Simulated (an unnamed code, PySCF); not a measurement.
Scan of H2O, singlet: symmetric bend, bond length relaxed. Scanned: H-O-H angle. Other coordinates (O-H bond length) were minimised at PBE0/def2-TZVP.

Cartesian coordinates as functions of the variables (Å; names that start with a are angles):
```
O  0  0  0
H  r*sin(a/2)  0  r*cos(a/2)
H  -r*sin(a/2)  0  r*cos(a/2)
```

Computed with: CCSDT(Q)/cc-pVDZ = CCSDT(Q) on RHF/cc-pVDZ, frozen core run with the unnamed code; RHF/STO-3G = PySCF with restricted Hartree-Fock/STO-3G; RKS-BLYP/cc-pVDZ = restricted BLYP/cc-pVDZ (unnamed code); CCSD/cc-pVDZ = CCSD on RHF/cc-pVDZ, frozen core run with the unnamed code; NEVPT4(SD)/cc-pVDZ = FIC NEVPT4(SD) on CASSCF(8,6)/cc-pVDZ, frozen core run with the unnamed code; FCI/cc-pVDZ = full CI/cc-pVDZ, frozen core (unnamed code).

Energies in kcal/mol, each method relative to its own lowest point.

```tsv
a / °	CCSDT(Q)/cc-pVDZ	RHF/STO-3G	RKS-BLYP/cc-pVDZ	CCSD/cc-pVDZ	NEVPT4(SD)/cc-pVDZ	FCI/cc-pVDZ
180	36.6	70.0	32.4	36.2	36.5	36.6
170.75	35.3	67.5	31.3	34.9	35.9	35.3
159.47	30.4	58.4	27.3	30.1	30.9	30.4
148.42	23.3	45.1	21.2	23.0	23.6	23.3
138.06	15.8	31.0	14.6	15.6	16.1	15.8
128	9.0	18.3	8.4	8.8	9.1	9.0
119.05	4.0	9.0	3.8	3.9	4.1	4.0
111.31	1.1	3.3	1.1	1.0	1.2	1.1
98.11	0.0	0.0	0.0	0.0	0.0	0.0
89.13	2.6	3.4	2.5	2.7	2.5	2.6
79.46	8.8	12.8	8.4	9.1	8.7	8.8
71.14	17.3	26.1	16.6	17.8	17.2	17.3
60	33.9	51.6	32.4	34.6	33.8	33.9
```

**Question.** Order the methods in the basis of the full CI by their root-mean-square error against it, after the best constant shift.

**Answer.** CCSDT(Q)/cc-pVDZ 0.00, NEVPT4(SD)/cc-pVDZ 0.22, CCSD/cc-pVDZ 0.32, RKS-BLYP/cc-pVDZ 1.43 (kcal/mol).
